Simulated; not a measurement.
# The 1T-SbTeBr bilayer (AA) between two gates, part 2 of 3

Aim: screening and gap of the neutral 1T-SbTeBr bilayer (AA) between oppositely charged gates.

Plane-wave DFT, PBE-D3(BJ), built-in PAW.

So far. Step 2 (Relaxation): The lattice constant a goes from 4.197 to 4.170 Å.

### 3. Gated layer, displacement field 0, start network

The slab is cut off from its images along the normal. Two sheets of opposite charge stand for the gates, so the stack stays neutral in a displacement field; barriers ahead of the sheets keep electrons from leaking to them. The uncharged case sets the zero.

The cell differs from the one that the last finished run ended in (c 49.574 → 49.386 Å).

The input, input.yaml:

```yaml
crystal:
  lattice:
    - [4.170206835, 0.0, 0.0]
    - [-2.0851034175, 3.6115050582, 0.0]
    - [0.0, 0.0, 49.3864269834]
  atoms:
    - { symbol: Br, position: [0.6666666667, 0.3333333333, 0.3978826005] }
    - { symbol: Sb, position: [0.0, 0.0, 0.4344819019] }
    - { symbol: Te, position: [0.3333333333, 0.6666666667, 0.4696783643] }
    - { symbol: Br, position: [0.6666666667, 0.3333333333, 0.530384023] }
    - { symbol: Sb, position: [0.0, 0.0, 0.5669645918] }
    - { symbol: Te, position: [0.3333333333, 0.6666666667, 0.6021173995] }
  periodic: [true, true, false]
  symmetry: { detect: true }
kpoints:
  mp_grid: { grid: [24, 24, 1] }
  band_path:
    path: [[0, 0, 0], [0.5, 0, 0], [0.33333333, 0.33333333, 0], [0, 0, 0]]
    npoints: 16
hamiltonian:
  xc: pbe
  dispersion: d3bj
scf:
  occupations: { method: fermi_dirac, width: 0.02585 }
  convergence: { dr2_threshold: 1.0e-10 }
output:
  forces: true
  eigenvalues: true
  dos: { projected: true, e_range: [-3, 3], de: 0.01 }
  write_potential: true
  write_density: true
  volumetric_format: npy
  elf: true
external_charges:
  - { charge: 0, barrier: 10, axis: 3, height: 32.236, sigma: 0.25 }
  - { charge: 0, barrier: 10, axis: 3, height: 17.15, sigma: 0.25 }
```

Run with:

```sh
$ dft run input.yaml --threads 4 --pin off --max-ram 12288MiB --backend cpu --events-out ev --progress --plain --runs-dir out
```

Numbers of over 12 decimals in the logs are rounded to 6 here.

Output:

```text
[...]
Crystal: 6 atoms, lattice volume = 743.795 Å³
Basis set: ecut = 420 eV, 14343 PW (Γ), exchange–correlation on 60×60×720 points (8 copies of the dense FFT grid, shifted against one another)
Bands: 46, of which v1, the nominal top of the filled ones, is band 38 counted from 1 (37 counted from 0)
Symmetry: 6 space group operations
[...]
k-points: 61 of 576 (time reversal used)
[...]
SCF iter   1: F=—  HF=-32499.124342 eV  |F-HF|=—  |Δ(HF+E_count)|=         —  Δρ=1.34e-3  dr2=9.19e-2  ethr=1.77e-3  ⟨swp⟩=23.4  Hψ=23292  notcnv=0  defer=9
[...]
SCF iter  14: F=-32499.109213 eV  HF=-32499.109213 eV  |F-HF|=1.64e-10  |Δ(HF+E_count)|=  2.44e-10  Δρ=4.88e-8  dr2=4.55e-11  ethr=1.00e-12  ⟨swp⟩=25.1  Hψ=22493  notcnv=0
SCF 1 converged in 14 iterations: F = -32499.109213 eV  dr2 = 4.55e-11
[...]
NSCF: frozen V_eff on 49 k-points
WARN: The output density's exchange-correlation potential varies sharply where the density is thin. Do not read a vacuum level from v_tot or v_xc, or from such a field of the output density. On a cell that repeats whose density bears no net charge and no dipole along the vacuum's axis use v_es (v_loc + v_h of the components); under efield.dipole_correction with no amplitude use v_es + v_field, which holds any externa [...]
SCF converged after 14 iterations
Free energy (F): -32499.109213 eV
[...]
Internal energy: -32499.109213 eV  (E = F + TS)
E sigma→0 (E₀):  -32499.109213 eV
Entropy (-TS):   -0.000000 eV (-0.000 meV/atom)
Fermi energy:    -4.672946 eV
[...]
--- Forces (eV/Å), atoms and charges each counted from 1 ---
  atom   1  Br     0.00000000    -0.00000000     0.10643346
  atom   2  Sb     0.00000000     0.00000000     0.00970592
  atom   3  Te    -0.00000000     0.00000000    -0.00343298
  atom   4  Br    -0.00000000    -0.00000000     0.00655826
  atom   5  Sb    -0.00000000     0.00000000    -0.02438871
  atom   6  Te     0.00000000     0.00000000    -0.23957726
  external charge   1     0.00000000     0.00000000     0.25810625
  external charge   2     0.00000000     0.00000000    -0.11340499
  max |Σ_I F_I| component, the external charges' with the atoms': 4.20e-8 eV/Å
--- Band table (eV; the first three rows and the last of 61) ---
  k-point 0: bands = [... 34 lower, -6.3921, -5.6733, -5.6733, -5.2860, -4.3905, -3.7084, -3.7084, -3.5556, ... 4 higher]
  k-point 1: bands = [... 34 lower, -6.3024, -5.7635, -5.6869, -5.2116, -4.2955, -3.7224, -3.6775, -3.4308, ... 4 higher]
  k-point 2: bands = [... 34 lower, -6.3019, -5.8555, -5.7248, -5.1191, -4.0946, -3.6702, -3.5914, -3.2221, ... 4 higher]
  k-point 60: bands = [... 34 lower, -6.7523, -6.4819, -6.4229, -5.4999, -3.4515, -2.4617, -2.3044, -2.2945, ... 4 higher]
```

The job ended after 2.8 min (4 threads of Intel Xeon Platinum 8259CL at 2.50GHz (Skylake/Cascade Lake), shared host; peak memory 2.4 GiB).

This step gave:

* gap along the path: 0.6509 eV
* smallest direct gap along the path: 0.8955 eV
* gap, the smaller of path and mesh: 0.6509 eV
* potential beyond the upper barrier and gate, less the barrier, from the Fermi level: 3.670 eV

Running mean over a fixed 2.6 Å (it still follows the layers) of the planar mean; beyond a gate it holds the 10 eV model barrier. Table of electron's electrostatic potential energy less the Fermi level by z:

```csv
z (Å),electron's electrostatic potential energy less the Fermi level (eV)
4,15.7
5,15.7
6,15.7
7,15.7
8,15.7
9,15.7
10,15.7
11,15.7
12,15.7
13,15.7
14,15.7
15,15.7
16,14.9
17,11.2
18,6.04
19,0.238
20,-2.80
21,-3.90
22,-3.18
23,-1.45
24,1.44
25,0.123
26,-1.96
27,-4.87
28,-4.41
29,-3.44
30,-0.872
31,2.15
32,7.40
33,11.6
34,13.7
35,13.7
36,13.7
37,13.7
38,13.7
39,13.7
40,13.7
41,13.7
42,13.7
43,13.7
44,13.7
45,13.7
```

The density of states has structure finer than the step of the table below, so its rows give means over 0.1 eV, whole bins alone (the curve runs from -3 to 2.28 eV). Peaks (eV: height): -2.94: 17.1, -2.77: 11.6, -2.11: 22.0, -1.87: 11.7, -1.60: 11.2, 1.66: 9.95, 2.13: 11.5.

The density of states by energy, zero at the Fermi level of the run, which the smearing sets inside the gap; means over each step:

```csv
energy (eV),density of states (states/eV a cell)
-2.9,9.41
-2.8,6.57
-2.7,7.39
-2.6,4.99
-2.5,4.93
-2.4,3.83
-2.3,4.16
-2.2,3.47
-2.1,8.62
-2.0,3.17
-1.9,7.84
-1.8,8.01
-1.7,7.28
-1.6,9.01
-1.5,5.97
-1.4,3.49
-1.3,2.98
-1.2,3.98
-1.1,2.97
-1.0,2.11
-0.9,2.38
-0.8,4.02
-0.7,2.13
-0.6,1.81
-0.5,2.08
-0.4,3.20
-0.3,0
-0.2,0
-0.1,0
0.0,0
0.1,0
0.2,0
0.3,0.0530
0.4,0.161
0.5,0.193
0.6,0.339
0.7,1.68
0.8,1.57
0.9,2.11
1.0,4.14
1.1,3.06
1.2,4.03
1.3,6.00
1.4,3.20
1.5,2.08
1.6,4.06
1.7,7.06
1.8,5.87
1.9,6.29
2.0,7.44
2.1,9.13
2.2,6.61
```

Projected DOS per atom over height of the atomic layer and energy from the Fermi level. Layers: Br Sb Te Br Sb Te from below.

Ten even steps from '0' (0.00 states/eV) to '9' (2.56 states/eV), each cell a mean:
```
163185
163174
041185
010042
000194
000162
000031
000000
000000
000000
000000
223000
323000
314000
214111
305213
819324
707214
604215
410315
511618
621819
```
Columns: height of the atomic layer (Å) from 19.6 to 29.7 (not evenly spaced); rows upwards: energy from the Fermi level (eV) from -2.98 to 2.27.

The electronic bands at the labelled points (eV, zero at the Fermi level of the run, which the smearing sets inside the gap):

```csv
point,band 35,band 36,band 37,band 38,band 39,band 40,band 41,band 42
Γ,-1.72,-1.00,-1.00,-0.61,0.28,0.96,0.96,1.12
halfway,-1.83,-1.55,-1.32,-0.64,0.74,1.61,1.72,2.07
M,-2.36,-1.87,-1.57,-1.29,0.97,1.86,1.87,1.92
halfway,-2.11,-1.93,-1.60,-0.94,1.43,1.74,2.10,2.50
K,-2.08,-1.81,-1.75,-0.83,1.22,2.21,2.37,2.38
halfway,-1.86,-1.63,-1.35,-0.50,1.19,1.43,2.08,2.12
Γ,-1.72,-1.00,-1.00,-0.61,0.28,0.96,0.96,1.12
```

Force by atom:

```csv
atom,x (eV/Å),y (eV/Å),z (eV/Å),size
Br1,0.000,0.000,0.106,0.106
Sb2,0.000,0.000,0.010,0.010
Te3,0.000,0.000,-0.003,0.003
Br4,0.000,0.000,0.007,0.007
Sb5,0.000,0.000,-0.024,0.024
Te6,0.000,0.000,-0.240,0.240
```

ELF in the ca plane at fractional y = 0.000, with atoms of Sb within 0.2 Å of it. It is the smooth field of the valence electrons, not physical close to the nuclei.

Ten even steps from '0' (0.00) to '9' (0.78), each cell a mean:
```
00000000000000014530014321000000014530013321
00000000000000013553334432210000013553234432
00000000000123432344445555531002332344445555
00000000001357875323346778751025775323346778
00000000002479998521136778872027998521136778
00000000002479998521136778872037998521136778
00000000001468987422246778862026887422246778
00000000000235653334455677641014553334455677
00000000000011212454444544320001112454444544
00000000000000014541124321100000014541124321
00000000000000015520003321000000015520003321
```
Columns run along c (16.0 Å, from fractional 0.29 to 0.61 of the cell), rows up along a (4.2 Å). Atoms in or near the plane, at fractional coordinates: Sb at (0.43, 0.00), Sb at (0.57, 0.00).

Valence density in the ca plane at fractional y = 0.000, with atoms of Sb within 0.2 Å of it. It is the smooth field of the valence electrons, not physical close to the nuclei.

Ten steps, logarithmic in the rise over the least value, from '0' (0 e/Å³) to '9' (19 e/Å³), each cell a mean:
```
00000000000000001258973100000000001258973100
00000000000000001235542110000000001235542110
00000000000000001112221111000000001112221111
00000000000000111111111111100000111111111111
00000000000001111100011111110001111100011111
00000000000001111100001122110001111100001122
00000000000001111100111111100001111100111111
00000000000000011111111111100000011111111111
00000000000000001123432110000000001123432110
00000000000000001247753110000000001247753110
00000000000000001369974100000000001369974100
```
Columns run along c (16.0 Å, from fractional 0.29 to 0.61 of the cell), rows up along a (4.2 Å). Atoms in or near the plane, at fractional coordinates: Sb at (0.43, 0.00), Sb at (0.57, 0.00).

Electrostatic potential energy in the ca plane at fractional y = 0.000, with atoms of Sb within 0.2 Å of it. With pseudopotentials it is smooth inside the atoms' cores, unlike the true potential.

Ten even steps from '0' (-32 eV) to '9' (11 eV), each cell a mean:
```
99999999877777776300001467777777765300001466
99999999877777776420003567777777766410003566
99999999877777776653345666777777776643345666
99999999877777777666666666677777666666566666
99999999877777666776666655667776666666666555
99999999877777666777766655667776666666666555
99999999877777766766666666667777666666666655
99999999877777777665556666677777766655456666
99999999877777776531124667777777776531124566
99999999877777776400002567777777766300002566
99999999877777776200000467777777765200000466
```
Columns run along c (16.0 Å, from fractional 0.29 to 0.61 of the cell; values clipped at the 3rd and 97th percentile), rows up along a (4.2 Å). Atoms in or near the plane, at fractional coordinates: Sb at (0.43, 0.00), Sb at (0.57, 0.00).

The gap, the smaller of path and mesh, is 0.651 eV.

### 4. Gated layer, displacement field 0.543 V/nm

Edit input.yaml of step 3 so:

```diff
@@ -28,3 +28,2 @@
   eigenvalues: true
-  dos: { projected: true, e_range: [-3, 3], de: 0.01 }
   write_potential: true
@@ -32,5 +31,6 @@
   volumetric_format: npy
-  elf: true
 external_charges:
   - { charge: 0, barrier: 10, axis: 3, height: 32.236, sigma: 0.25 }
+  - { charge: -0.004518, axis: 3, height: 33.736, sigma: 0.33 }
   - { charge: 0, barrier: 10, axis: 3, height: 17.15, sigma: 0.25 }
+  - { charge: 0.004518, axis: 3, height: 15.65, sigma: 0.33 }
```

Output:

```text
[...]
Crystal: 6 atoms, lattice volume = 743.795 Å³
Basis set: ecut = 420 eV, 14343 PW (Γ), exchange–correlation on 60×60×720 points (8 copies of the dense FFT grid, shifted against one another)
Bands: 46, of which v1, the nominal top of the filled ones, is band 38 counted from 1 (37 counted from 0)
Symmetry: 6 space group operations
[...]
k-points: 61 of 576 (time reversal used)
[...]
SCF iter   1: F=—  HF=-32499.589993 eV  |F-HF|=—  |Δ(HF+E_count)|=         —  Δρ=1.04e-2  dr2=2.37e0  ethr=3.10e-3  ⟨swp⟩=21.9  Hψ=21629  notcnv=0
[...]
SCF iter  17: F=-32499.117479 eV  HF=-32499.117479 eV  |F-HF|=3.13e-10  |Δ(HF+E_count)|=  9.39e-10  Δρ=2.30e-8  dr2=1.38e-11  ethr=1.00e-12  ⟨swp⟩=27.4  Hψ=22100  notcnv=0
SCF 1 converged in 17 iterations: F = -32499.117479 eV  dr2 = 1.38e-11
[...]
SCF converged after 17 iterations
Free energy (F): -32499.117479 eV
[...]
Internal energy: -32499.117479 eV  (E = F + TS)
E sigma→0 (E₀):  -32499.117479 eV
Entropy (-TS):   -0.000000 eV (-0.000 meV/atom)
Fermi energy:    -4.664907 eV
[...]
--- Forces (eV/Å), atoms and charges each counted from 1 ---
  atom   1  Br     0.00000000    -0.00000000     0.09719534
  atom   2  Sb     0.00000000     0.00000000     0.02344268
  atom   3  Te     0.00000000     0.00000000    -0.00646737
  atom   4  Br    -0.00000000    -0.00000000    -0.00155650
  atom   5  Sb     0.00000000     0.00000000    -0.01315234
  atom   6  Te    -0.00000000     0.00000000    -0.23922648
  external charge   1     0.00000000     0.00000000     0.25483437
  external charge   2     0.00000000     0.00000000    -0.00012354
  external charge   3     0.00000000     0.00000000    -0.11506806
  external charge   4     0.00000000     0.00000000     0.00012231
  max |Σ_I F_I| component, the external charges' with the atoms': 3.98e-7 eV/Å
--- Band table (eV; the first three rows and the last of 61) ---
  k-point 0: bands = [... 34 lower, -6.3661, -5.6833, -5.6833, -5.2874, -4.3646, -3.6779, -3.6779, -3.5655, ... 4 higher]
  k-point 1: bands = [... 34 lower, -6.2795, -5.7698, -5.6969, -5.2153, -4.2679, -3.6945, -3.6470, -3.4384, ... 4 higher]
  k-point 2: bands = [... 34 lower, -6.2909, -5.8473, -5.7351, -5.1259, -4.0656, -3.6410, -3.5608, -3.2315, ... 4 higher]
  k-point 60: bands = [... 34 lower, -6.7649, -6.4542, -6.4302, -5.5107, -3.4229, -2.4332, -2.3112, -2.2631, ... 4 higher]
```

Wall time 3.1 min (4 threads); peak memory 2.1 GiB; 12 min of CPU time.

Numbers from this step:

```yaml
gap_along_the_path: 0.6875 eV
smallest_direct_gap_along_the_path: 0.9228 eV
gap_the_smaller_of_path_and_mesh: 0.6875 eV
potential_beyond_the_upper_barrier_and_gate_less_the_barrier_from_the_fermi_level: 3.849 eV
```

Electronic bands along the path, in eV, zero at the Fermi level of the run, which the smearing sets inside the gap:

```csv
point,band 35,band 36,band 37,band 38,band 39,band 40,band 41,band 42
Γ,-1.70,-1.02,-1.02,-0.62,0.30,0.99,0.99,1.10
halfway,-1.85,-1.53,-1.34,-0.65,0.76,1.63,1.70,2.09
M,-2.34,-1.89,-1.59,-1.30,0.99,1.88,1.89,1.91
halfway,-2.11,-1.94,-1.60,-0.96,1.45,1.76,2.11,2.49
K,-2.10,-1.79,-1.77,-0.85,1.24,2.23,2.35,2.40
halfway,-1.88,-1.65,-1.33,-0.52,1.22,1.45,2.10,2.10
Γ,-1.70,-1.02,-1.02,-0.62,0.30,0.99,0.99,1.10
```

Force by atom:

```csv
atom,x (eV/Å),y (eV/Å),z (eV/Å),size
Br1,0.000,0.000,0.097,0.097
Sb2,0.000,0.000,0.023,0.023
Te3,0.000,0.000,-0.006,0.006
Br4,0.000,0.000,-0.002,0.002
Sb5,0.000,0.000,-0.013,0.013
Te6,0.000,0.000,-0.239,0.239
```

The gap, the smaller of path and mesh, is 0.688 eV.

### 5. Gated layer, displacement field 1.09 V/nm

Edit input.yaml of step 4 so:

```diff
@@ -33,4 +33,4 @@
   - { charge: 0, barrier: 10, axis: 3, height: 32.236, sigma: 0.25 }
-  - { charge: -0.004518, axis: 3, height: 33.736, sigma: 0.33 }
+  - { charge: -0.009036, axis: 3, height: 33.736, sigma: 0.33 }
   - { charge: 0, barrier: 10, axis: 3, height: 17.15, sigma: 0.25 }
-  - { charge: 0.004518, axis: 3, height: 15.65, sigma: 0.33 }
+  - { charge: 0.009036, axis: 3, height: 15.65, sigma: 0.33 }
```

Output:

```text
[...]
Crystal: 6 atoms, lattice volume = 743.795 Å³
Basis set: ecut = 420 eV, 14343 PW (Γ), exchange–correlation on 60×60×720 points (8 copies of the dense FFT grid, shifted against one another)
Bands: 46, of which v1, the nominal top of the filled ones, is band 38 counted from 1 (37 counted from 0)
Symmetry: 6 space group operations
[...]
k-points: 61 of 576 (time reversal used)
[...]
--- Band table (eV; the first three rows and the last of 61) ---
  k-point 0: bands = [... 34 lower, -6.3398, -5.6937, -5.6937, -5.2891, -4.3385, -3.6472, -3.6472, -3.5757, ... 4 higher]
  k-point 1: bands = [... 34 lower, -6.2568, -5.7763, -5.7074, -5.2193, -4.2402, -3.6673, -3.6163, -3.4455, ... 4 higher]
  k-point 2: bands = [... 34 lower, -6.2814, -5.8379, -5.7459, -5.1330, -4.0364, -3.6120, -3.5301, -3.2412, ... 4 higher]
  k-point 60: bands = [... 34 lower, -6.7778, -6.4377, -6.4266, -5.5218, -3.3944, -2.4049, -2.3181, -2.2318, ... 4 higher]
[key lines of the parts left out:]
SCF converged after 16 iterations
Free energy (F): -32499.124144 eV
Fermi energy:    -4.656983 eV
```

It took 3.2 min on 4 threads; peak memory 2.1 GiB; 12 min of CPU time.

The gap, the smaller of path and mesh, is 0.725 eV.

### 6. Gated layer, displacement field 2.17 V/nm

Edit input.yaml of step 5 so:

```diff
@@ -28,2 +28,3 @@
   eigenvalues: true
+  dos: { projected: true, e_range: [-3, 3], de: 0.01 }
   write_potential: true
@@ -31,6 +32,7 @@
   volumetric_format: npy
+  elf: true
 external_charges:
   - { charge: 0, barrier: 10, axis: 3, height: 32.236, sigma: 0.25 }
-  - { charge: -0.009036, axis: 3, height: 33.736, sigma: 0.33 }
+  - { charge: -0.018073, axis: 3, height: 33.736, sigma: 0.33 }
   - { charge: 0, barrier: 10, axis: 3, height: 17.15, sigma: 0.25 }
-  - { charge: 0.009036, axis: 3, height: 15.65, sigma: 0.33 }
+  - { charge: 0.018073, axis: 3, height: 15.65, sigma: 0.33 }
```

Output:

```text
[...]
Crystal: 6 atoms, lattice volume = 743.795 Å³
Basis set: ecut = 420 eV, 14343 PW (Γ), exchange–correlation on 60×60×720 points (8 copies of the dense FFT grid, shifted against one another)
Bands: 46, of which v1, the nominal top of the filled ones, is band 38 counted from 1 (37 counted from 0)
Symmetry: 6 space group operations
[...]
k-points: 61 of 576 (time reversal used)
[...]
--- Band table (eV; the first three rows and the last of 61) ---
  k-point 0: bands = [... 34 lower, -6.2867, -5.7161, -5.7161, -5.2932, -4.2859, -3.5971, -3.5856, -3.5856, ... 4 higher]
  k-point 1: bands = [... 34 lower, -6.2127, -5.7894, -5.7300, -5.2277, -4.1842, -3.6177, -3.5547, -3.4558, ... 4 higher]
  k-point 2: bands = [... 34 lower, -6.2674, -5.8156, -5.7690, -5.1477, -3.9778, -3.5545, -3.4684, -3.2609, ... 4 higher]
  k-point 60: bands = [... 34 lower, -6.8040, -6.4529, -6.3720, -5.5447, -3.3385, -2.3497, -2.3323, -2.1694, ... 4 higher]
[key lines of the parts left out:]
SCF converged after 15 iterations
Free energy (F): -32499.132655 eV
Fermi energy:    -4.641500 eV
```

It took 3.3 min on 4 threads; peak memory 2.4 GiB.

The density of states has structure finer than the step of the table below, so its rows give means over 0.1 eV, whole bins alone (the curve runs from -3 to 2.35 eV). Peaks (eV: height): -2.80: 11.3, -2.65: 14.4, -2.17: 18.3, -1.83: 12.4, -1.59: 10.7, 1.74: 12.7, 2.20: 12.0.

Table of density of states by energy, zero at the Fermi level of the run, which the smearing sets inside the gap; means over each step:

```csv
energy (eV),density of states (states/eV a cell)
-2.9,6.90
-2.8,7.39
-2.7,6.92
-2.6,6.41
-2.5,4.57
-2.4,4.59
-2.3,3.40
-2.2,6.37
-2.1,5.89
-2.0,4.44
-1.9,8.62
-1.8,8.26
-1.7,6.10
-1.6,8.33
-1.5,4.97
-1.4,3.26
-1.3,3.79
-1.2,4.22
-1.1,4.24
-1.0,2.21
-0.9,3.60
-0.8,2.26
-0.7,1.83
-0.6,1.89
-0.5,3.31
-0.4,0.223
-0.3,0
-0.2,0
-0.1,0
0.0,0
0.1,0
0.2,0
0.3,0
0.4,0.0884
0.5,0.151
0.6,0.198
0.7,0.443
0.8,1.75
0.9,1.58
1.0,2.64
1.1,3.90
1.2,3.19
1.3,4.56
1.4,5.87
1.5,3.46
1.6,2.90
1.7,6.88
1.8,7.33
1.9,5.25
2.0,7.18
2.1,7.70
2.2,9.38
2.3,6.45
```

The gap, the smaller of path and mesh, is 0.800 eV.

### 7. Gated layer, displacement field 4.34 V/nm

Edit input.yaml of step 6 so:

```diff
@@ -35,4 +35,4 @@
   - { charge: 0, barrier: 10, axis: 3, height: 32.236, sigma: 0.25 }
-  - { charge: -0.018073, axis: 3, height: 33.736, sigma: 0.33 }
+  - { charge: -0.036146, axis: 3, height: 33.736, sigma: 0.33 }
   - { charge: 0, barrier: 10, axis: 3, height: 17.15, sigma: 0.25 }
-  - { charge: 0.018073, axis: 3, height: 15.65, sigma: 0.33 }
+  - { charge: 0.036146, axis: 3, height: 15.65, sigma: 0.33 }
```

Output:

```text
[...]
Crystal: 6 atoms, lattice volume = 743.795 Å³
Basis set: ecut = 420 eV, 14343 PW (Γ), exchange–correlation on 60×60×720 points (8 copies of the dense FFT grid, shifted against one another)
Bands: 46, of which v1, the nominal top of the filled ones, is band 38 counted from 1 (37 counted from 0)
Symmetry: 6 space group operations
[...]
k-points: 61 of 576 (time reversal used)
[...]
--- Band table (eV; the first three rows and the last of 61) ---
  k-point 0: bands = [... 34 lower, -6.1811, -5.7662, -5.7662, -5.3024, -4.1808, -3.6421, -3.4622, -3.4622, ... 4 higher]
  k-point 1: bands = [... 34 lower, -6.1352, -5.8121, -5.7805, -5.2441, -4.0725, -3.5741, -3.4312, -3.4231, ... 4 higher]
  k-point 2: bands = [... 34 lower, -6.2586, -5.8204, -5.7584, -5.1773, -3.8613, -3.4492, -3.3449, -3.2946, ... 4 higher]
  k-point 60: bands = [... 34 lower, -6.8565, -6.4814, -6.2669, -5.5913, -3.2321, -2.3597, -2.2471, -2.0478, ... 4 higher]
[key lines of the parts left out:]
SCF converged after 17 iterations
Free energy (F): -32499.130321 eV
Fermi energy:    -4.612145 eV
```

The job ended after 3.4 min (4 threads; peak memory 2.4 GiB).

Running mean over a fixed 2.6 Å (it still follows the layers) of the planar mean; beyond a gate it holds the 10 eV model barrier. The electron's electrostatic potential energy less the Fermi level by z:

```csv
z (Å),electron's electrostatic potential energy less the Fermi level (eV)
4,14.1
6,14.1
8,14.1
10,14.1
12,14.1
14,14.1
16,13.6
18,5.44
20,-3.01
22,-3.33
24,1.36
26,-1.84
28,-4.23
30,-0.640
32,8.11
34,15.0
36,15.1
38,15.1
40,15.1
42,15.1
44,15.1
```

The gap, the smaller of path and mesh, is 0.952 eV.

(Part 2 of 3 ends here.)

[Logs are printed without paths, hosts, clocks, repeated set-up lines and the standing remarks that a program may print on its own settings, such as how far it seeks lower states.]

[Hosts, paths, dates, database ids (printed as entryN), source tags and the programs' standing remarks are cut or masked in the printed files.]

[Maps of the electrostatic potential energy from the program leave out the sawtooth potential of an applied field or a dipole correction, so their vacuum need not be flat; planar profiles and work functions include it.]

[The density of states shown here was stored with 400 of the rows of the run's finer table, so its peaks can read low, often by over a quarter, or be missed, and its means over a window can be off by a tenth or more.]
